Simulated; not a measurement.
composition Mg2Zn, cell Mg32Zn16, held well above this temperature first [in the run: it was liquid; mean temperature 709 K (target 670 K); density 2.86 g/cm³, volume +5 % from the start cell's; mean pressure -1.2 GPa against a target of 0; one k-point, which a denser mesh shifts by -0.1 GPa in pressure and 0.07 eV/Å in forces]. The atoms began on random sites, so units and networks may differ from a laboratory melt's. Bonds are counted up to Mg-Mg 4.38 Å, Mg-Zn 3.98 Å, Zn-Zn 3.66 Å.

Question: What distribution of Mg-Mg-Zn angles does the program with PBEsol give?

Answer: mean 93°, standard deviation 36°.
(angle (°), p (1/°)): (1.5, 0.0000); (4.5, 0.0000); (7.5, 0.0000); (10.5, 0.0000); (13.5, 0.0000); (16.5, 0.0000); (19.5, 0.0000); (22.5, 0.0000); (25.5, 0.0000); (28.5, 0.0000); (31.5, 0.0001); (34.5, 0.0004); (37.5, 0.0017); (40.5, 0.0041); (43.5, 0.0079); (46.5, 0.0122); (49.5, 0.0156); (52.5, 0.0177); (55.5, 0.0165); (58.5, 0.0140); (61.5, 0.0104); (64.5, 0.0079); (67.5, 0.0063); (70.5, 0.0054); (73.5, 0.0050); (76.5, 0.0051); (79.5, 0.0055); (82.5, 0.0060); (85.5, 0.0067); (88.5, 0.0077); (91.5, 0.0086); (94.5, 0.0095); (97.5, 0.0101); (100.5, 0.0106); (103.5, 0.0104); (106.5, 0.0104); (109.5, 0.0098); (112.5, 0.0092); (115.5, 0.0085); (118.5, 0.0075); (121.5, 0.0070); (124.5, 0.0066); (127.5, 0.0062); (130.5, 0.0059); (133.5, 0.0056); (136.5, 0.0057); (139.5, 0.0055); (142.5, 0.0055); (145.5, 0.0053); (148.5, 0.0050); (151.5, 0.0047); (154.5, 0.0042); (157.5, 0.0038); (160.5, 0.0031); (163.5, 0.0026); (166.5, 0.0021); (169.5, 0.0015); (172.5, 0.0011); (175.5, 0.0007); (178.5, 0.0002)
